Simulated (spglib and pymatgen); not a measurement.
Space group P-62m (No. 189); a = 11.7181 Å, b = 11.7181 Å, c = 3.6045 Å, α = 90.00°, β = 90.00°, γ = 120.00°

| atom | site | symmetry | x | y | z |
|---|---|---|---|---|---|
| Zr | 2d | -6.. | 0.3333 | 0.6667 | 0.5000 |
| Zr | 3f | m2m | 0.1844 | 0.1844 | 0.0000 |
| Co | 6k | m.. | 0.1793 | 0.3780 | 0.5000 |
| Co | 3f | m2m | 0.0000 | 0.2841 | 0.0000 |
| Co | 3g | m2m | 0.5520 | 0.5520 | 0.5000 |
| Co | 6j | m.. | 0.1256 | 0.6414 | 0.0000 |
| Co | 1b | -62m | 0.0000 | 0.0000 | 0.5000 |
| P | 3g | m2m | 0.8220 | 0.8220 | 0.5000 |
| P | 6j | m.. | 0.1677 | 0.4819 | 0.0000 |
| P | 3g | m2m | 0.3627 | 0.3627 | 0.5000 |

### Question
List all atoms of the conventional cell.

### Answer
36 atoms, in fractional coordinates:

```tsv
atom	x	y	z
Zr	0.3333	0.6667	0.5000
Zr	0.6667	0.3333	0.5000
Zr	0.0000	0.8156	0.0000
Zr	0.1844	0.1844	0.0000
Zr	0.8156	0.0000	0.0000
Co	0.1793	0.3780	0.5000
Co	0.1987	0.8207	0.5000
Co	0.3780	0.1793	0.5000
Co	0.6220	0.8013	0.5000
Co	0.8013	0.6220	0.5000
Co	0.8207	0.1987	0.5000
Co	0.0000	0.2841	0.0000
Co	0.2841	0.0000	0.0000
Co	0.7159	0.7159	0.0000
Co	0.0000	0.4480	0.5000
Co	0.4480	0.0000	0.5000
Co	0.5520	0.5520	0.5000
Co	0.1256	0.6414	0.0000
Co	0.3586	0.4842	0.0000
Co	0.4842	0.3586	0.0000
Co	0.5158	0.8744	0.0000
Co	0.6414	0.1256	0.0000
Co	0.8744	0.5158	0.0000
Co	0.0000	0.0000	0.5000
P	0.0000	0.1780	0.5000
P	0.1780	0.0000	0.5000
P	0.8220	0.8220	0.5000
P	0.1677	0.4819	0.0000
P	0.3142	0.8323	0.0000
P	0.4819	0.1677	0.0000
P	0.5181	0.6858	0.0000
P	0.6858	0.5181	0.0000
P	0.8323	0.3142	0.0000
P	0.0000	0.6373	0.5000
P	0.3627	0.3627	0.5000
P	0.6373	0.0000	0.5000
```

Structure: Materials Project mp-1215734, relaxed with DFT. Worked out with spglib and pymatgen to 0.01 Å.
